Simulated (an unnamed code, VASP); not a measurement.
# AlCl2 in two plane-wave programs, part 2 of 2

Wanted: the spread between two codes on one cell, functional and k mesh. The cell is generated by rule, not measured, and may not be a known phase. The cell is taken from a series of VASP runs on this material, whose earlier steps may have relaxed, scaled or displaced it; both programs get it as it stands.

VASP 6.6.1 and the unnamed code.

So far. Step 2 (unnamed code: single point, PBE): The run ends at a pressure of 0.04 GPa, with forces up to 0.014 eV/Å. Step 3 (VASP: single point, PBE): The run ends at a pressure of -0.02 GPa, with forces up to 0.0019 eV/Å.

### 5. VASP: single point, PBEsol with D4

Level of this step: PBEsol with D4; plane waves and PAW (Al, Cl); invented cell (VASP).

A single point gives forces, pressure and levels at one fixed geometry, so differences don't come from the geometry; what else differs is listed under the comparison.

The input, INCAR:

```
SYSTEM = AlCl2
PREC = Accurate
ENCUT = 400
EDIFF = 1E-06
NELM = 100
ISMEAR = -5
SIGMA = 0.1
LREAL = .FALSE.
ALGO = Normal
GGA = PS
IVDW = 13
NBANDS = 21
LORBIT = 11
LWAVE = .FALSE.
LCHARG = .FALSE.
NEDOS = 2001
```

The input, POSCAR:

```
AlCl2
1.0
   -2.8347105644      2.8347105644      3.8213702069
    2.8347105644     -2.8347105644      3.8213702069
    2.8347105644      2.8347105644     -3.8213702069
Al Cl
1 2
Direct
    0.4855040000      0.4884830000     -0.0014790000
    0.8039910000      0.7936630000      0.0136520000
    0.2295960000      0.2219950000      0.0100180000
```

The input, KPOINTS:

```
Automatic mesh
0
Gamma
6 6 7
0 0 0
```

Potentials, in the order of the species: Al and Cl (PBE family, release 64).

Launch:

```
$ mpirun -np 1 vasp_std
```

Numbers of over 12 decimals in the logs are rounded to 6 here.

The program printed:

```text
[banner, memory and clock lines left out]
running    1 mpi-ranks, on    1 nodes
[...]
|                                                                             |
|               ----> ADVICE to this user running VASP <----                  |
|                                                                             |
|     You enforced a specific xc type in the INCAR file but a different       |
|     [... a line on the potential file left out ...]
|     I HOPE YOU KNOW WHAT YOU ARE DOING!                                     |
|                                                                             |

 LDA part: xc-table for (Slater+PW92), standard interpolation
|                                                                             |
|           W    W    AA    RRRRR   N    N  II  N    N   GGGG   !!!           |
|           W    W   A  A   R    R  NN   N  II  NN   N  G    G  !!!           |
|           W    W  A    A  R    R  N N  N  II  N N  N  G       !!!           |
[...]
DAV:  13    -0.908246542540E+01   -0.17741E-04   -0.13327E-05  6259   0.128E-02    0.409E-03
DAV:  14    -0.908246743704E+01   -0.20116E-05   -0.72378E-07  5893   0.336E-03    0.116E-03
DAV:  15    -0.908246828086E+01   -0.84382E-06   -0.52581E-07  5052   0.259E-03
   1 F= -.93442145E+01 E0= -.93442145E+01  d E =0.000000E+00
|                                                                             |
|           W    W    AA    RRRRR   N    N  II  N    N   GGGG   !!!           |
|           W    W   A  A   R    R  NN   N  II  NN   N  G    G  !!!           |
|           W    W  A    A  R    R  N N  N  II  N N  N  G       !!!           |
|           W WW W  AAAAAA  RRRRR   N  N N  II  N  N N  G  GGG   !            |
|           WW  WW  A    A  R   R   N   NN  II  N   NN  G    G                |
|           W    W  A    A  R    R  N    N  II  N    N   GGGG   !!!           |
|                                                                             |
|     Tetrahedron method does not include variations of the Fermi             |
|     occupations, so forces and stress will be inaccurate. We suggest        |
|     using a different smearing scheme ISMEAR = 1 or 2 for metals in         |
|     relaxations.                                                            |
|                                                                             |
```

Hardware: 1 MPI rank of AMD EPYC 9R14 (Zen 4), shared host.

OUTCAR, selected parts (step 5):

```text
  Edisp (eV):   -0.26175

  Total      -0.66542    -0.65238     0.69946     0.00297    -0.17079    -0.00445
  in kB      -8.67983    -8.50973     9.12385     0.03872    -2.22782    -0.05804
  external pressure =       -2.69 kB  Pullay stress =        0.00 kB

 POSITION                                       TOTAL-FORCE (eV/Angst)
 -----------------------------------------------------------------------------------
      2.83896      2.82207     -0.09375        -0.005729     -0.155813      2.297972
      0.00942      0.06798      6.05306        -0.001825      0.036194     -0.736983
      0.00685      0.04994      1.68741         0.007554      0.119619     -1.560989
 -----------------------------------------------------------------------------------
    total drift:                               -0.000314      0.000511      0.000160

  FREE ENERGIE OF THE ION-ELECTRON SYSTEM (eV)
  ---------------------------------------------------
  free  energy   TOTEN  =        -9.3442144985 eV

  energy  without entropy=       -9.3442144985  energy(sigma->0) =       -9.34421450

[... 1 part as in an earlier step ...]

[... 2 further parts left out ...]
[key lines of the parts left out:]
E-fermi :   0.5092
```

The run ends at a pressure of -0.27 GPa, with forces up to 2.3 eV/Å.

### 6. The unnamed code: single point, PBEsol with D4

The same cell, functional, mesh and smearing now go to the unnamed code, which takes its cutoff from its data sets.

The cell is taken from a series of VASP runs on this material, whose earlier steps may have relaxed, scaled or displaced it; both programs get it as it stands.

The input, input.yaml:

```yaml
crystal:
  lattice:
    - [-2.8347105644, 2.8347105644, 3.8213702069]
    - [2.8347105644, -2.8347105644, 3.8213702069]
    - [2.8347105644, 2.8347105644, -3.8213702069]
  atoms:
    - { symbol: Al, position: [0.485504, 0.488483, -0.001479] }
    - { symbol: Cl, position: [0.803991, 0.793663, 0.013652] }
    - { symbol: Cl, position: [0.229596, 0.221995, 0.010018] }
hamiltonian:
  xc: pbesol
  pseudopotentials: { kind: paw }
  dispersion: d4
kpoints:
  mp_grid: { grid: [6, 6, 7] }
scf:
  occupations: { method: tetrahedron }
output:
  forces: true
  stress: true
  write_density: true
  write_potential: true
  elf: true
  volumetric_format: npy
```

Launch:

```
$ dft run input.yaml --threads 2 --pin off --max-ram 4608MiB --backend cpu --events-out ev --progress --plain --runs-dir out
```

The program printed:

```text
Warning: output.forces, output.stress, relax.cell or npt_langevin: where a Kohn–Sham band that disperses or a degenerate level is filled in part under the method tetrahedron, the forces or the stress that this run publishes need not agree with its energy (scf.occupations.method in the input reference, under Limitations); prefer a smearing scheme for the forces or the stress
[...]
--- Band table (eV; the first three rows and the last of 128) ---
  k-point 0: bands = [... 5 lower, -3.3586, -2.4647, -2.4644, -0.1481, 2.6335, 2.6463, 5.4083, 6.7425]
  k-point 1: bands = [... 5 lower, -3.3672, -2.5665, -2.4606, 0.0329, 2.4947, 2.7552, 5.7027, 6.8802]
  k-point 2: bands = [... 5 lower, -3.4095, -2.5048, -2.4469, 0.3775, 2.2216, 3.0629, 6.3206, 7.0567]
  k-point 127: bands = [... 5 lower, -3.6365, -2.3576, -2.3200, 1.0170, 3.6014, 3.6894, 4.9284, 5.7789]
[key lines of the parts left out:]
SCF converged after 8 iterations
Free energy (F): -2647.419576 eV
Fermi energy:    0.978472 eV
P = ⅓ Tr σ = -0.2245 GPa (-2.245 kbar)
```

Run time: 12 s. Hardware: 2 threads of Arm Neoverse V2, shared host; peak memory 0.53 GiB; 23 s of CPU time.

The run ends at a pressure of -0.22 GPa, with forces up to 2.3 eV/Å.

### 7. Comparison

What differs besides the data sets and the points named for the pairs above, as far as they apply: the unnamed code makes its cores anew for this functional, VASP keeps those of its PBE data sets. Total energies have different zeros and are not compared.

Both answers:

```csv
quantity,unnamed code,VASP,difference
pressure (GPa),-0.22,-0.27,+0.04
```

Forces (eV/Å; atoms numbered as in POSCAR):

```csv
atom,"unnamed code x, y, z","VASP x, y, z"
Al1,"-0.008, -0.154, 2.307","-0.006, -0.156, 2.298"
Cl2,"0.001, 0.037, -0.722","-0.002, 0.036, -0.737"
Cl3,"0.007, 0.117, -1.585","0.008, 0.120, -1.561"
```

The forces differ by 10.0 meV/Å r.m.s., which is 1.0 % of the r.m.s. force of 0.96 eV/Å (both taken over all components).

### 8. Summary of results

| Property | Result |
| --- | --- |
| difference in pressure (single point, PBE) | 0.057 GPa |
| r.m.s. force difference (single point, PBEsol with D4) | 1.0 % of the r.m.s. force |

**Reading.** The r.m.s. force difference is 1.0 % of the r.m.s. force (single point, PBEsol with D4), within the 3 % picked in this series as the mark of a large difference. How closely two codes agree says nothing of how well the functional describes the real material.

[Lines on the potential files, build, host, timing and source positions are cut from VASP's logs without a mark.]

[Logs are printed without paths, hosts, clocks, repeated set-up lines and the standing remarks that a program may print on its own settings, such as how far it seeks lower states.]

[Hosts, paths, dates, database ids (printed as entryN), source tags and the programs' standing remarks are cut or masked in the printed files.]
